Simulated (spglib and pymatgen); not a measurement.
Film: PrSiPd2, Pnma (No. 62), a = 7.5910 Å, b = 6.9107 Å, c = 5.7286 Å, α = β = γ = 90.00°.

Substrate: InP, F-43m (No. 216), a = b = c = 5.9039 Å, α = β = γ = 90.00°; face (110).

Task: Find a small coincidence cell for low-index faces of PrSiPd2 on InP (110), and its misfit.

Result: Several could match; the one computed here: lattice matching after Zur and McGill, cells up to 250 Å², about 3 % in length and 1 % in angle, strain as put on the film; geometry alone, chemistry at the interface ignored.

```tsv
film face	film meshes	substrate meshes	area (Å²)	side 1 (Å)	side 2 (Å)	angle (°)	strain 1 (%)	strain 2 (%)
(100)	3	5	123.2	5.90	20.87	90.0	+3.1	+0.7
(010)	5	9	221.8	5.90	37.57	90.0	+3.1	-1.0
(001)	none	–	–	–	–	–	–	–
(110)	2	5	123.2	5.90	20.87	90.0	+3.1	+1.7
```

InP: The structure is the DFT-relaxed one (GGA, GGA+U or r2SCAN) of Materials Project entry mp-20351.

Structure: Materials Project mp-1189045, relaxed with DFT. Analysis: spglib and pymatgen, 0.01 Å.
